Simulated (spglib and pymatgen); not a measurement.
```cif
data_La20N4O8S16
_chemical_formula_sum 'La20 S16 N4 O8'
_space_group_name_H-M_alt 'C2/m'
_space_group_IT_number 12
_space_group_name_Hall '-C 2y'
_cell_length_a 15.74114
_cell_length_b 4.09705
_cell_length_c 16.83536
_cell_angle_alpha 90.000
_cell_angle_beta 101.087
_cell_angle_gamma 90.000
loop_
_atom_site_label
_atom_site_type_symbol
_atom_site_symmetry_multiplicity
_atom_site_Wyckoff_symbol
_atom_site_fract_x
_atom_site_fract_y
_atom_site_fract_z
_atom_site_occupancy
La1 La 4 i 0.12450 0.00000 0.02410 1
La2 La 4 i 0.01800 0.50000 0.16830 1
La3 La 4 i 0.26790 0.50000 0.20570 1
La4 La 4 i 0.42150 0.00000 0.40730 1
La5 La 4 i 0.14060 0.00000 0.41430 1
S1 S 4 i 0.32250 0.00000 0.09920 1
S2 S 4 i 0.15960 0.00000 0.24420 1
S3 S 4 i 0.04580 0.00000 0.71560 1
S4 S 4 i 0.21300 0.00000 0.59300 1
N1 N 4 i 0.42730 0.00000 0.54970 1
O1 O 4 i 0.00250 0.00000 0.91380 1
O2 O 4 i 0.13940 0.50000 0.09650 1
```

Q: How many optical modes are there at Γ, of which symmetry, and which show in IR and Raman spectra?

A: Point group 2/m, 24 atoms in the primitive cell, 72 modes. Γ = 24Ag + 12Bg + 12Au + 24Bu. Acoustic: Au + 2Bu. IR active: 11Au + 22Bu. Raman active: 24Ag + 12Bg. Silent: none. (Labels as in phonopy's character tables, standard setting.)

Structure: Materials Project mp-1019896, relaxed with DFT. By spglib and pymatgen, symprec 0.01 Å.
